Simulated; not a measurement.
Input and output of a self-consistent single point for a sheet of ZrS₂ (3 atoms in the cell) (unnamed code).

Method of the run: PBE, harder PAW files (source: dft) (plane waves; the unnamed code).

The change in words: vacuum of 5 angstrom (first run: 14 Å). Reference geometry:
```yaml
crystal:
  lattice:
    - [3.58113, 0.00000, 0.00000]
    - [-1.79056, 3.10135, 0.00000]
    - [0.00000, 0.00000, 16.94733]
  atoms:
    - { symbol: Zr, position: [0.00000, 0.00000, 0.50000] }
    - { symbol: S, position: [0.33333, 0.66667, 0.58696] }
    - { symbol: S, position: [0.66667, 0.33333, 0.41304] }
```

Reference input (self-consistent single point, DFT, PBE, plane waves, harder PAW files (source: dft)): basis.ecutwfc = 510 eV; kpoints.mp_grid.grid = 7 7 1; hamiltonian.xc = pbe; hamiltonian.pseudopotentials = {kind: paw, source: dft}; scf.occupations.method = fermi_dirac; scf.occupations.width = 0.1 eV. This run's input differs from it in these lines:

Input for the unnamed code:
```diff
@@ -5,7 +5,7 @@
     - [-1.790565, 3.101349, 0.000000]
-    - [0.000000, 0.000000, 16.947332]
+    - [0.000000, 0.000000, 7.947344]
   atoms:
     - { symbol: Zr, position: [0.000000, 0.000000, 0.500000] }
-    - { symbol: S, position: [0.333333, 0.666667, 0.586956] }
-    - { symbol: S, position: [0.666667, 0.333333, 0.413044] }
+    - { symbol: S, position: [0.333333, 0.666667, 0.685430] }
+    - { symbol: S, position: [0.666667, 0.333333, 0.314570] }
 basis:
```

The program printed (abridged):

```
SCF iter   1: F=—  HF=-5994.655239 eV  |F-HF|=—  |Δ(HF+E_count)|=         —  Δρ=4.67e-2  dr2=7.46e0  ethr=3.10e-3  ⟨swp⟩=8.1  Hψ=859  notcnv=0
all-band conjugate gradients solve this SCF's bands
preconditioner: auto → Resta (q_TF=auto, 2.196 Å⁻¹)
SCF iter   2: F=—  HF=-5993.344059 eV  |F-HF|=—  |Δ(HF+E_count)|=    1.31e0  Δρ=2.07e-2  dr2=7.55e-1  ethr=3.10e-3  ⟨swp⟩=4.6  Hψ=371  notcnv=0
   [... lines left out ...]
SCF iter   6: F=—  HF=-5993.123503 eV  |F-HF|=—  |Δ(HF+E_count)|=   1.31e-3  Δρ=2.66e-4  dr2=1.04e-4  ethr=9.86e-6  ⟨swp⟩=2.0  Hψ=187  notcnv=0
SCF iter   7: F=—  HF=-5993.123581 eV  |F-HF|=—  |Δ(HF+E_count)|=   7.78e-5  Δρ=6.40e-5  dr2=5.25e-6  ethr=4.35e-7  ⟨swp⟩=2.0  Hψ=197  notcnv=0
SCF iter   8: F=—  HF=-5993.123598 eV  |F-HF|=—  |Δ(HF+E_count)|=   1.74e-5  Δρ=1.61e-5  dr2=3.33e-7  ethr=2.19e-8  ⟨swp⟩=2.0  Hψ=185  notcnv=0
SCF iter   9: F=-5993.123598 eV  HF=-5993.123598 eV  |F-HF|=2.23e-9  |Δ(HF+E_count)|=   2.69e-7  Δρ=3.51e-6  dr2=1.24e-8  ethr=4.17e-10  ⟨swp⟩=9.0  Hψ=775  notcnv=0
SCF 1 converged in 9 iterations: F = -5993.123598 eV  dr2 = 1.24e-8
Free energy (F): -5993.123598 eV
Internal energy: -5993.122225 eV  (E = F + TS)
E sigma→0 (E₀):  -5993.122911 eV
Entropy (-TS):   -0.001374 eV (-0.458 meV/atom)
Fermi energy:    4.383466 eV
--- Forces (eV/Å), atoms counted from 1 ---
  atom   1  Zr     0.00000000    -0.00000000     0.00000000
  atom   2  S     -0.00000000    -0.00000000     0.26557507
  atom   3  S      0.00000000     0.00000000    -0.26557507
--- Stress (GPa, compression-positive) ---
        4.592763       0.000000      -0.000000
        0.000000       4.592763      -0.000000
       -0.000000      -0.000000       1.400331
  P = ⅓ Tr σ = 3.5286 GPa (35.286 kbar)
  The stress holds the Pulay correction. Without it, at fixed plane waves, as pw.x and ABINIT print it: P = 3.5265 GPa
```

The run converged in 9 iterations. Against the reference run the free energy rises by 2.0 meV/atom, the largest force hardly changes (0.272 to 0.266 eV/Å) and the gap on the mesh goes from 0.963 to 0.976 eV.

The starting cell was generated: these elements placed on a structure prototype, without a prior relaxation; it need not be a known phase or ordering of this composition. Its lattice was rescaled in the plane by a random factor within 2.5 % of one.
